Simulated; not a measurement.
# SiGeH2 (chair-type functionalised monolayer): converging the G0W0 gap

Aim: see how the G0W0 gap of SiGeH2 (chair-type functionalised monolayer) on PBE moves with empty bands and screening cutoff, and what each rung costs.

Program: an electronic-structure code. Level of theory: G0W0 on PBE, plane waves, PAW; PAW set soft_1. Results are calculated unless marked as measured.

**1. Starting point**

The cell holds 4 atoms: 1 Si, 1 Ge and 2 H. Cell: a = 3.973 Å, b = 3.973 Å, c = 30.700 Å, α = 90.0°, β = 90.0°, γ = 120.0°. Vacuum lies along c.

The structure was relaxed with PBE. The runs that relaxed it are not among those shown. The Coulomb interaction is cut off across the vacuum.

**2. 133 empty bands, screening to 27 eV**

G0W0 replaces the xc potential by the self-energy, built once from these orbitals. Only a window of levels is corrected, while the sums run over the empty bands that the input names. This step takes PAW set soft_1 files.

input.yaml

```yaml
crystal:
  lattice:
    - [3.9728191049, 0.0, 0.0]
    - [-1.9864095525, 3.4405622695, 0.0]
    - [0.0, 0.0, 30.7]
  atoms:
    - { symbol: Si, position: [0.3333333333, 0.6666666667, 0.5125844937] }
    - { symbol: Ge, position: [0.6666666667, 0.3333333333, 0.4890252892] }
    - { symbol: H, position: [0.3333333333, 0.6666666667, 0.5614593608] }
    - { symbol: H, position: [0.6666666667, 0.3333333333, 0.4385406392] }
  periodic: [true, true, false]
kpoints:
  mp_grid: { grid: [6, 6, 1] }
hamiltonian:
  xc: pbe
  pseudopotentials: { kind: paw, paw: { folder: soft_1 } }
scf:
  occupations: { method: fixed }
gw:
  n_empty_bands: 133
  ecut_chi: 27.0
  qp_bands: [v2, c2]
  qp_kpoints: band_edges
  screening: { model: contour_deformation }
```

The run is started by

```
$ dft run input.yaml --threads 4 --pin off --max-ram 17510MiB --backend cpu --events-out ev --progress --plain --runs-dir out
```

Numbers of over 12 decimals in the logs are rounded to 6 here.

What it wrote:

```text
Engine: dft, x86_64-unknown-linux-gnu
Pseudopotentials: kind: paw
Pseudopotential: Si, paw, valence charge 4, recommended cutoff 420 eV (normal), soft_1/Si.paw
Pseudopotential: Ge, paw, valence charge 14, recommended cutoff 420 eV (normal), soft_1/Ge.paw
Pseudopotential: H, paw, valence charge 1, recommended cutoff 420 eV (normal), soft_1/H.paw
Functional definition: PBE
  parameter kappa = 0.804
  parameter beta = 0.066725
  exchange = pbe_x(kappa = kappa, mu = beta*pi^2/3)
  correlation = pbe_c(beta = beta)
Crystal: 4 atoms, lattice volume = 419.630 Å³
Basis set: ecut = 420 eV, 8251 PW (Γ)
Bands: 14, of which v1, the nominal top of the filled ones, is band 10 counted from 1 (9 counted from 0)
Symmetry: 6 space group operations
Space group: P3m1 (ITA 156), of the structure as read, at distance tolerance 7.5e-5 Å
k-points: 7 of 36 (time reversal used)
Non-local potential: Si, projectors of the file, l = 0: 2, l = 1: 2, l = 2: 1
Non-local potential: Ge, projectors of the file, l = 0: 2, l = 1: 2, l = 2: 3, l = 3: 1
Non-local potential: H, projectors of the file, l = 0: 2, l = 1: 1
PAW form: soft (Blöchl's): semilocal exchange-correlation on the pseudo side does not see the compensation charge
PAW one-centre angular grid: Si, 110 points (default); XC on 64 Gauss nodes
PAW one-centre angular grid: Ge, 590 points (default); XC on 64 Gauss nodes
PAW one-centre angular grid: H, 110 points (default); XC on 64 Gauss nodes
Initial density: superposition of atomic densities (neutral atoms: chi_scale 0, normalization atom)
Initial wavefunctions: pseudopotential atomic-orbital guess
Functional: x = pbe(κ = 0.804, μ = 0.219515), c = pbe(β = 0.066725)
SCF iter   1: F=—  HF=-4962.890785 eV  |F-HF|=—  |Δ(HF+E_count)|=         —  Δρ=2.40e-2  dr2=2.10e0  ethr=3.10e-3  ⟨swp⟩=6.9  Hψ=603  notcnv=0  defer=13
preconditioner: auto → none  [insulator: Δε(μ)=1.937 eV  Ē_g=9.481 eV  n_scr=16 (ndim 8)  ℏωp=5.7 eV  f_vac=0.780  ε∞_Penn≈1.4]
SCF iter   2: F=—  HF=-4962.318690 eV  |F-HF|=—  |Δ(HF+E_count)|=   5.72e-1  Δρ=9.25e-3  dr2=3.06e-1  ethr=3.10e-3  ⟨swp⟩=3.0  Hψ=216  notcnv=0  defer=11
SCF iter   3: F=—  HF=-4962.268231 eV  |F-HF|=—  |Δ(HF+E_count)|=   5.05e-2  Δρ=2.19e-3  dr2=1.30e-1  ethr=1.53e-3  ⟨swp⟩=3.9  Hψ=224  notcnv=0  defer=14
SCF iter   4: F=—  HF=-4962.243485 eV  |F-HF|=—  |Δ(HF+E_count)|=   2.47e-2  Δρ=1.08e-3  dr2=8.60e-3  ethr=6.49e-4  ⟨swp⟩=4.1  Hψ=199  notcnv=0  defer=14
SCF iter   5: F=—  HF=-4962.242244 eV  |F-HF|=—  |Δ(HF+E_count)|=   1.24e-3  Δρ=3.91e-4  dr2=2.95e-4  ethr=4.30e-5  ⟨swp⟩=3.6  Hψ=189  notcnv=0  defer=14
SCF iter   6: F=—  HF=-4962.242312 eV  |F-HF|=—  |Δ(HF+E_count)|=   6.88e-5  Δρ=7.33e-5  dr2=1.09e-5  ethr=1.47e-6  ⟨swp⟩=3.0  Hψ=208  notcnv=0  defer=14
SCF iter   7: F=—  HF=-4962.242318 eV  |F-HF|=—  |Δ(HF+E_count)|=   5.52e-6  Δρ=1.83e-5  dr2=6.13e-7  ethr=5.43e-8  ⟨swp⟩=2.9  Hψ=192  notcnv=0  defer=12
SCF iter   8: F=-4962.242318 eV  HF=-4962.242318 eV  |F-HF|=1.75e-8  |Δ(HF+E_count)|=   3.95e-7  Δρ=2.98e-6  dr2=4.25e-8  ethr=5.00e-10  ⟨swp⟩=12.7  Hψ=647  notcnv=0
SCF 1 converged in 8 iterations: F = -4962.242318 eV  dr2 = 4.25e-8
  greatest PAW one-centre occupation: 0.998 electrons in one spin orbital (limit 2), on the Ge atom at site 1 (counted from 0), in its partial waves of l = 2
NSCF: frozen V_eff on 7 k-points
G₀W₀ screening: q 1/7
[... further progress lines ...]
SCF converged after 8 iterations
Free energy (F): -4962.242318 eV
Harris-Foulkes:  -4962.242318 eV  (|F-HF|=1.75e-8)
Internal energy: -4962.242318 eV  (E = F + TS)
E sigma→0 (E₀):  -4962.242318 eV
Fermi energy:    -5.052354 eV
--- Per-component energies (eV) ---
  E_band       = -383.626542
  E_kinetic    = 158.704240
  E_local      = -20404.775334  (includes V_loc(G=0)·N_el)
  E_nonlocal   = 242.689234
  E_hartree    = 10025.388439
  E_xc         = -144.628374
  E_vxc        = -134.091460  (∫ρ·V_xc dr)
  E_paw        = -2527.399999  (= ΣΔE_a)
  E_vpaw       = -296.935231  (= ΣTr[D̂ρ^β])
  E_aug_tail   = -0.001864  (compensation charges beyond the density's cutoff)
  E_ewald      = 7687.781339
  E_smearing   = -0.000000  (= −TS)
  E_closure    = -0.000000  (closes the sum)
  Σ components = -4962.242318   (vs F -4962.242318, Δ=0.00e0)
--- Band table (eV; the first three rows and the last of 7) ---
  k-point 0: bands = [... 6 lower, -10.9946, -7.5104, -5.0524, -5.0524, -3.2576, -1.0956, -1.0180, -1.0180]
  k-point 1: bands = [... 6 lower, -10.9862, -7.5325, -6.8914, -5.5570, -2.3329, -0.9057 (-0.9057°), -0.6388, -0.0534]
  k-point 2: bands = [... 6 lower, -11.4159, -8.4340, -7.6217, -6.2502, -2.7957, -0.7463, -0.3493, 0.7241]
  k-point 6: bands = [... 6 lower, -12.5900, -8.3113, -8.0962, -7.9759, -0.8191, -0.4713, -0.1950, 1.6852]
  ° read free of the cell's end (the report's vacuum.weakly_bound_levels)
--- G₀W₀: contour deformation, 6 samples at zero and on the imaginary axis and 2 off it, 36 q-points, 133 empty bands' worth ---
  eigenvalues of the whole cell's RPA ε∞ on this k-mesh (on a slab, of 1 + 4πα/V) = 1.1160, 2.7743, 2.7743; static W/v taken at q = 0 is 0.572396
  gw.qp_kpoints: band_edges: 5 of 7 stored k-points solved, in 1 pass; an edge of the gap read off the rows below is read off those points alone
    valence top: of the k-points left out ik 5 came nearest to being solved in a further pass, in band 10 (counted from 1, as in the quasiparticle table): it holds the edge there only if its correction is more favourable than any solved in that band by at least 2.298 eV; those differ by 0.198 eV
    conduction bottom: of the k-points left out ik 5 came nearest to being solved in a further pass, in band 11 (counted from 1, as in the quasiparticle table): it holds the edge there only if its correction is more favourable than any solved in that band by at least 1.701 eV; those differ by 0.191 eV
    ik  band        ε_KS         Σx   Σc(E_QP)       V_xc       Z   E_QP_lin       E_QP  E_QP is
     0     9     -5.0524   -15.0437     1.4175   -13.4893  0.7418    -5.1899    -5.1893  root
     0    10     -5.0524   -15.0437     1.4175   -13.4893  0.7418    -5.1899    -5.1893  root
     0    11     -3.2576    -9.1061    -2.8342   -12.9509  0.7499    -2.1961    -2.2470  root
     0    12     -1.0956    -2.7751    -2.2593    -5.6896  0.8028    -0.4228    -0.4402  root
     1     9     -6.8914   -14.9098     1.9109   -12.6969  0.7179    -7.1974    -7.1933  root
     1    10     -5.5570   -14.8642     1.5376   -13.1325  0.7362    -5.7525    -5.7511  root
     1    11     -2.3329    -7.6512    -3.0813   -11.6677  0.7445    -1.3527    -1.3977  root
     1    12     -0.9057    -4.4556    -2.7782    -8.0540  0.7682    -0.0523    -0.0854  root
     2     9     -7.6217   -16.0874     2.8536   -12.4665  0.7207    -8.4187    -8.3889  root
     2    10     -6.2502   -14.8840     1.8127   -12.8011  0.7277    -6.5232    -6.5204  root
     2    11     -2.7957    -7.0149    -3.0259   -10.8670  0.7489    -1.9372    -1.9696  root
     2    12     -0.7463    -4.1178    -3.1113    -7.9682  0.7573     0.0137    -0.0072  root
     3     9     -7.7778   -15.9925     2.8623   -12.3719  0.7173    -8.5652    -8.5361  root
     3    10     -6.5188   -14.9230     1.9287   -12.6981  0.7245    -6.8184    -6.8149  root
     3    11     -2.9287    -7.1750    -3.0170   -11.0113  0.7480    -2.0782    -2.1093  root
     3    12     -1.2536    -4.3288    -3.1466    -8.1933  0.7594    -0.5117    -0.5358  root
     4     9     -7.6372   -16.0452     2.8585   -12.4143  0.7198    -8.4391    -8.4096  root
     4    10     -6.6039   -14.4900     1.8268   -12.3281  0.7231    -6.9437    -6.9389  root
     4    11     -1.1860    -6.0697    -3.2383   -10.1957  0.7457    -0.2551    -0.2983  root
     4    12     -1.0832    -6.5735    -3.3191   -10.8160  0.7357    -0.1115    -0.1599  root
```

Elapsed: 10 s, on 4 threads of AMD EPYC 9R45, shared host; peak memory 1.4 GiB.

The column dr2 measures how far the density is from self-consistency, as an energy; F and HF (Harris–Foulkes) agree once it is small.

Numbers from this step:

```yaml
bands_summed: 143
plane_waves_in_the_screening_matrix: 141
q_points_in_the_mesh: 36
g0w0_gap_on_the_mesh: 2.942 eV
k_of_the_valence_top: 0, 0, 0
k_of_the_conduction_bottom: 0, 0, 0
starting_gap_on_the_mesh: 1.795 eV
z_at_the_valence_top: 0.7418
z_at_the_conduction_bottom: 0.7499
least_direct_g0w0_gap_on_the_computed_points: 2.942 eV
```

The gap on the mesh goes from 1.79 eV to 2.94 eV, a correction of +1.15 eV. Between the two edge states, bare exchange in place of the xc potential would open the gap by 5.40 eV, and correlation takes back 4.25 eV.

**3. 378 empty bands, screening to 54 eV**

Another rung: the empty bands reach about as high as the screening cutoff, so the two stay in balance.

input.yaml, as its differences from that of step 2:

```diff
@@ -19,4 +19,4 @@
 gw:
-  n_empty_bands: 133
-  ecut_chi: 27.0
+  n_empty_bands: 378
+  ecut_chi: 54.0
   qp_bands: [v2, c2]
```

What it wrote:

```text
[...]
Crystal: 4 atoms, lattice volume = 419.630 Å³
Basis set: ecut = 420 eV, 8251 PW (Γ)
Bands: 14, of which v1, the nominal top of the filled ones, is band 10 counted from 1 (9 counted from 0)
Symmetry: 6 space group operations
[...]
k-points: 7 of 36 (time reversal used)
[...]
SCF iter   1: F=—  HF=-4962.890785 eV  |F-HF|=—  |Δ(HF+E_count)|=         —  Δρ=2.40e-2  dr2=2.10e0  ethr=3.10e-3  ⟨swp⟩=6.9  Hψ=603  notcnv=0  defer=13
[...]
SCF iter   8: F=-4962.242318 eV  HF=-4962.242318 eV  |F-HF|=1.75e-8  |Δ(HF+E_count)|=   3.95e-7  Δρ=2.98e-6  dr2=4.25e-8  ethr=5.00e-10  ⟨swp⟩=12.7  Hψ=647  notcnv=0
SCF 1 converged in 8 iterations: F = -4962.242318 eV  dr2 = 4.25e-8
[...]
NSCF: frozen V_eff on 7 k-points
G₀W₀ screening: q 1/7
[... further progress lines ...]
SCF converged after 8 iterations
Free energy (F): -4962.242318 eV
[...]
Internal energy: -4962.242318 eV  (E = F + TS)
E sigma→0 (E₀):  -4962.242318 eV
Fermi energy:    -5.052354 eV
[...]
--- Band table (eV; the first three rows and the last of 7) ---
  k-point 0: bands = [... 6 lower, -10.9946, -7.5104, -5.0524, -5.0524, -3.2576, -1.0956, -1.0180, -1.0180]
  k-point 1: bands = [... 6 lower, -10.9862, -7.5325, -6.8914, -5.5570, -2.3329, -0.9057 (-0.9057°), -0.6388, -0.0534]
  k-point 2: bands = [... 6 lower, -11.4159, -8.4340, -7.6217, -6.2502, -2.7957, -0.7463, -0.3493, 0.7241]
  k-point 6: bands = [... 6 lower, -12.5900, -8.3113, -8.0962, -7.9759, -0.8191, -0.4713, -0.1950, 1.6852]
  ° read free of the cell's end (the report's vacuum.weakly_bound_levels)
[...]
0     9     -5.0524   -15.0437     1.0280   -13.4893  0.7355    -5.5891    -5.5787  root
     0    10     -5.0524   -15.0437     1.0280   -13.4893  0.7355    -5.5891    -5.5787  root
     0    11     -3.2576    -9.1061    -3.0704   -12.9509  0.7431    -2.4583    -2.4832  root
     0    12     -1.0956    -2.7751    -2.3398    -5.6896  0.8027    -0.5083    -0.5209  root
     1     9     -6.8914   -14.9098     1.6032   -12.6969  0.7131    -7.5172    -7.5011  root
     1    10     -5.5570   -14.8642     1.1701   -13.1325  0.7304    -6.1312    -6.1186  root
     1    11     -2.3329    -7.6512    -3.3199   -11.6677  0.7394    -1.6152    -1.6364  root
     1    12     -0.9057    -4.4556    -2.9341    -8.0540  0.7659    -0.2215    -0.2413  root
[...]
4     9     -7.6372   -16.0452     2.6563   -12.4143  0.7110    -8.6638    -8.6118  root
     4    10     -6.6039   -14.4900     1.5165   -12.3281  0.7186    -7.2683    -7.2492  root
     4    11     -1.1860    -6.0697    -3.4437   -10.1957  0.7427    -0.4814    -0.5037  root
     4    12     -1.0832    -6.5735    -3.5538   -10.8160  0.7315    -0.3714    -0.3945  root
```

The job ended after 47 s (4 threads; peak memory 3.8 GiB).

Numbers from this step:

- bands summed: 388
- plane waves in the screening matrix: 403
- q-points in the mesh: 36
- G0W0 gap on the mesh: 3.095 eV
- k of the valence top: 0, 0, 0
- k of the conduction bottom: 0, 0, 0
- starting gap on the mesh: 1.795 eV
- Z at the valence top: 0.7355
- Z at the conduction bottom: 0.7431
- least direct G0W0 gap on the computed points: 3.095 eV

Against the run with 6×6×1 mesh, 133 empty bands, screening to 27 eV, PAW set soft_1 files, the gap moves by +0.15 eV.

**4. 813 empty bands, screening to 90 eV**

input.yaml, as its differences from that of step 3:

```diff
@@ -18,5 +18,6 @@
   occupations: { method: fixed }
+  convergence: { dr2_threshold: 1.0e-10 }
 gw:
-  n_empty_bands: 378
-  ecut_chi: 54.0
+  n_empty_bands: 813
+  ecut_chi: 90.0
   qp_bands: [v2, c2]
```

What it wrote:

```text
[...]
Crystal: 4 atoms, lattice volume = 419.630 Å³
Basis set: ecut = 420 eV, 8251 PW (Γ)
Bands: 14, of which v1, the nominal top of the filled ones, is band 10 counted from 1 (9 counted from 0)
Symmetry: 6 space group operations
[...]
k-points: 7 of 36 (time reversal used)
[...]
1    12     -0.9057    -4.4556    -3.0338    -8.0541  0.7650    -0.3275    -0.3411  root
[...]
4     9     -7.6373   -16.0452     2.4736   -12.4143  0.7080    -8.8765    -8.7946  root
     4    10     -6.6040   -14.4900     1.3290   -12.3281  0.7170    -7.4716    -7.4369  root
     4    11     -1.1861    -6.0695    -3.5698   -10.1954  0.7418    -0.6160    -0.6299  root
     4    12     -1.0833    -6.5737    -3.6981   -10.8162  0.7303    -0.5254    -0.5388  root
[key lines of the parts left out:]
SCF converged after 11 iterations
Free energy (F): -4962.242318 eV
Fermi energy:    -5.052455 eV
```

Elapsed: 3.6 min, on 4 threads; peak memory 11 GiB; 14 min of CPU time.

This step gave:

```yaml
bands_summed: 823
plane_waves_in_the_screening_matrix: 785
g0w0_gap_on_the_mesh: 3.147 eV
k_of_the_valence_top: 0, 0, 0
k_of_the_conduction_bottom: 0, 0, 0
starting_gap_on_the_mesh: 1.795 eV
least_direct_g0w0_gap_on_the_computed_points: 3.147 eV
```

Against the run with 6×6×1 mesh, 378 empty bands, screening to 54 eV, PAW set soft_1 files, the gap moves by +0.05 eV.

(Part 1 of 2 ends here.)

[Paths, hosts, dates, memory and timing lines, banners, echoed tables and standing remarks are left out of the program output.]

[Logs are printed without paths, hosts, clocks, repeated set-up lines and the standing remarks that a program may print on its own settings, such as how far it seeks lower states.]

[Runs of the session that timed out or met a known fault of the program may be left out.]

[Cells called generated may have been cut or substituted from an entry of the Crystallography Open Database or the Materials Project.]

[Hosts, paths, dates, database ids (printed as entryN), source tags and the programs' standing remarks are cut or masked in the printed files.]
